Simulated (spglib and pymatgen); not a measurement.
## Rb₂LiEuCl₆: one structure

```cif
data_Cl24Eu4Li4Rb8
_chemical_formula_sum 'Rb8 Li4 Eu4 Cl24'
_space_group_name_H-M_alt 'Fm-3m'
_space_group_IT_number 225
_space_group_name_Hall '-F 4 2 3'
_cell_length_a 10.56839
_cell_length_b 10.56839
_cell_length_c 10.56839
_cell_angle_alpha 90.000
_cell_angle_beta 90.000
_cell_angle_gamma 90.000
loop_
_atom_site_label
_atom_site_type_symbol
_atom_site_symmetry_multiplicity
_atom_site_Wyckoff_symbol
_atom_site_fract_x
_atom_site_fract_y
_atom_site_fract_z
_atom_site_occupancy
Rb1 Rb 8 c 0.25000 0.25000 0.25000 1
Li1 Li 4 b 0.50000 0.50000 0.50000 1
Eu1 Eu 4 a 0.00000 0.00000 0.00000 1
Cl1 Cl 24 e 0.00000 0.00000 0.25632 1
```

Question: List the strongest reflections for Mo Kα radiation (λ = 0.71073 Å).

Answer: Simulated powder pattern, Mo Kα, λ = 0.71073 Å (kinematic, ideal powder, no thermal factors, no anomalous dispersion; the 30 strongest lines at most, above 1 %, up to 2θ = 45°):

```tsv
2θ (°)	d (Å)	I/Imax (%)	hkl
6.68	6.102	57	(111)
7.71	5.284	6.3	(200)
10.91	3.736	100	(220)
12.81	3.186	47	(311)
13.38	3.051	35	(222)
15.46	2.642	96	(400)
16.86	2.425	27	(331)
18.96	2.157	52	(422)
20.12	2.034	17	(511)+(333)
21.93	1.868	70	(440)
22.95	1.786	18	(531)
24.56	1.671	26	(620)
25.48	1.612	7.5	(533)
25.78	1.593	13	(622)
26.94	1.525	25	(444)
27.79	1.480	10	(711)+(551)
29.15	1.412	31	(642)
29.94	1.376	15	(731)+(553)
31.21	1.321	12	(800)
31.95	1.291	5.4	(733)
33.16	1.245	15	(822)+(660)
33.86	1.220	6.8	(751)+(555)
35.01	1.182	33	(840)
35.68	1.160	7.7	(753)+(911)
36.77	1.127	7.5	(664)
38.47	1.079	24	(844)
39.09	1.062	6.2	(771)+(933)
40.11	1.036	17	(862)+(10 2 0)
43.23	0.965	8.8	(10 4 2)
44.72	0.934	7.2	(880)
```

Coordinates from mp-1113978 of the Materials Project (computed, not measured). Worked out with spglib and pymatgen to 0.01 Å.
